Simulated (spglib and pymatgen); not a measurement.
Space group Cmme (No. 67); a = 7.5273 Å, b = 11.2462 Å, c = 5.3104 Å, α = 90.00°, β = 90.00°, γ = 90.00°

| atom | site | symmetry | x | y | z |
|---|---|---|---|---|---|
| Zr | 4a | 222 | 0.2500 | 0.0000 | 0.0000 |
| Pb | 4g | mm2 | 0.0000 | 0.2500 | 0.4659 |
| F | 16o | 1 | 0.3129 | 0.1286 | 0.2563 |
| F | 8m | m.. | 0.0000 | 0.0692 | 0.1638 |

### Question
Which reflections appear in the electron diffraction pattern down [1 -1 0]?

### Answer
one of each Friedel pair, out to 0.59 1/Å (kinematic intensities, thin crystal, no double diffraction; above 0.5 % of the strongest):

```tsv
hkl	g (1/Å)	d (Å)	I (%)
111	0.247	4.048	1.3
1 1 -1	0.247	4.048	1.3
220	0.320	3.128	100
221	0.371	2.695	5.8
2 2 -1	0.371	2.695	5.8
002	0.377	2.655	19
112	0.409	2.444	2.3
1 1 -2	0.409	2.444	2.3
222	0.494	2.024	73
2 2 -2	0.494	2.024	73
331	0.515	1.941	7.6
3 3 -1	0.515	1.941	7.6
003	0.565	1.770	4.1
113	0.587	1.703	13
1 1 -3	0.587	1.703	13
```

Structure: Materials Project mp-7310, relaxed with DFT. Analysis: spglib and pymatgen, 0.01 Å.
